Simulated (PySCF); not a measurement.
Gas-phase reaction: 2 GeH3 + F2 = 2 GeH3F

Method: PySCF energies (xtb for GFN2) plus ideal-gas RRHO corrections (1 bar). † marks an energy on the PBE0/def2-TZVP geometry and frequencies; other levels use their own. 6-31G* has spherical d functions here. Open shells (unrestricted): GeH3 (multiplicity 2); the rest are closed-shell singlets. GFN2 has no spin-polarisation term. B3LYP is the form with VWN-RPA correlation. Ge: all electrons, no relativistic terms. GeH3: computed as isolated molecules; such fragments, hydroxides, amides, oligomers or adducts are transient or little studied in the gas. The harmonic model lacks anharmonicity and excited electronic states, which grow with temperature; levels with a mode under 35 cm⁻¹ are left out.

ΔH° and ΔS° at 298 K: B3LYP/6-31G* -841 kJ, -158 J/K; B3LYP/def2-TZVP† -879 kJ, -157 J/K; GFN2-xTB -890 kJ, -152 J/K; HF/def2-TZVP† -889 kJ, -157 J/K; M06-2X/def2-TZVP† -922 kJ, -157 J/K.

Task: With the heat capacities included, give log10 K (1 bar) at 500, 800, 1200, 1600, 1800 K from B3LYP/6-31G*, B3LYP/def2-TZVP†, GFN2-xTB, HF/def2-TZVP†, M06-2X/def2-TZVP†.

Result: 
```tsv
T (K)	B3LYP/6-31G*	B3LYP/def2-TZVP†	GFN2-xTB	HF/def2-TZVP†	M06-2X/def2-TZVP†
500	79.6	83.6	85.0	84.6	88.0
800	46.6	49.2	50.2	49.8	51.9
1200	28.4	30.1	30.9	30.5	31.9
1600	19.3	20.6	21.2	20.9	22.0
1800	16.2	17.4	18.1	17.7	18.6
```
